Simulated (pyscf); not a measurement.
H₂O + H₂N–Si(OH)(OH)–OH -> HO–Si(OH)(OH)–OH + NH₃, a four-centre exchange (singlet surface; H–O, N–Si broken, O–Si, H–N formed). Structures and frequencies: ωB97X-D3(BJ)/def2-SVP in PySCF. Energies in eV from the separated reactants.

Small-basis levels: PySCF, no dispersion term, spherical d functions. AM1 to PM7: differences of heats of formation from MOPAC. GFN2-xTB: tblite. Cost: rough CPU time at the saddle relative to B3LYP/6-31G*, from one job on a shared machine.

| level | barrier | reaction energy | cost |
|---|---|---|---|
| HF/3-21G | 0.29 | -0.50 | 0.07 |
| MP2/6-31G* | 0.54 | -0.61 | 0.2 |
| SVWN5/6-31G* | -0.41 | -0.60 | 1 |
| BP86/6-31G* | [?] | -0.63 | 1 |
| PBE/6-31G* | 0.15 | -0.62 | 1 |
| B3LYP/3-21G | -0.55 | -0.55 | 0.5 |
| B3LYP/LANL2DZ | 0.28 | -0.17 | 0.6 |
| B3LYP/6-31G* | 0.48 | -0.66 | 1 |
| M06-2X/6-31G* | 0.37 | -0.61 | 3 |
| PBE/def2-SVP | 0.12 | -0.52 | 2 |
| GFN2-xTB | 0.87 | -0.73 | – |
| AM1 | 1.48 | +0.28 | – |
| ωB97M-D3(BJ)/def2-TZVP | [?] | -0.52 | – |

**Question.** Complete the blanks.

**Answer.** 
- BP86/6-31G*, barrier: 0.25
- ωB97M-D3(BJ)/def2-TZVP, barrier: 0.68

Against the last row the barrier runs from -1.23 (B3LYP/3-21G) to +0.81 eV (AM1). At SVWN5/6-31G*, B3LYP/3-21G this geometry lies under one side, so the entry may be no barrier of that level: it is a single point on another level's saddle. ωB97M-D3(BJ)/def2-TZVP has limits of its own. On the reactant side the descent ends in a bound adduct, 0.45 eV under the separated species and 1.13 eV under the saddle at ωB97X-D3(BJ)/def2-TZVP. On the product side the descent ends in an adduct with a N–Si contact, 0.24 eV under the separated species and 1.43 eV under the saddle at ωB97X-D3(BJ)/def2-TZVP. What is counted as broken (N–Si) persists as a longer contact in the product adduct; parting that adduct is a step of its own. One saddle was located; it need not be the lowest between these sides.
